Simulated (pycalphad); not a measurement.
An equivalent pycalphad script:

```python
from pycalphad import Database, equilibrium, calculate, variables as v
import numpy as np
db = Database('COST507.tdb')
comps = ['TI', 'MO', 'VA']
phases = ['BCC_A2', 'HCP_A3', 'LIQUID']
eq = equilibrium(db, comps, phases, {v.X('MO'): 0.29, v.T: np.arange(3100, 499, -100), v.P: 101325, v.N: 1}, output=['HM', 'SM'])
```

Computed with pycalphad from the COST 507 light-alloy database (1999), at 1 atm. These are 1990s assessments: newer ones move some temperatures and phases. Amounts are mole fractions of atoms. Kinetics are ignored, which matters at the lower temperatures.

Results at three of the temperatures:

```
T = 2800.00 K, P = 101325 Pa, N = 1 mol of atoms
G = -218571 J/mol, H = 111708 J/mol, S = 117.96 J/(mol K)  (SER reference)
chemical potentials (J/mol): Ti -220463, Mo -213939
phase             fraction      x(Ti)      x(Mo)
LIQUID              1.0000     0.7100     0.2900
```

```
T = 1600.00 K, P = 101325 Pa, N = 1 mol of atoms
G = -95499 J/mol, H = 42335 J/mol, S = 86.15 J/(mol K)  (SER reference)
chemical potentials (J/mol): Ti -94572, Mo -97769
phase             fraction      x(Ti)      x(Mo)
BCC_A2              1.0000     0.7100     0.2900
```

```
T = 1000.00 K, P = 101325 Pa, N = 1 mol of atoms
G = -47831 J/mol, H = 24128 J/mol, S = 71.96 J/(mol K)  (SER reference)
chemical potentials (J/mol): Ti -46542, Mo -50990
phase             fraction      x(Ti)      x(Mo)
BCC_A2              1.0000     0.7100     0.2900
```

Changes of the phase set, refined by bisection:

```json
[
 {"T (°C)": "1965.8", "phases above": "LIQUID", "phases below": "BCC_A2 + LIQUID"},
 {"T (°C)": "1860.6", "phases above": "BCC_A2 + LIQUID", "phases below": "BCC_A2"},
 {"T (°C)": "498.7", "phases above": "BCC_A2", "phases below": "BCC_A2 + HCP_A3"}
]
```

BCC_A2 is bcc; HCP_A3 is hcp.
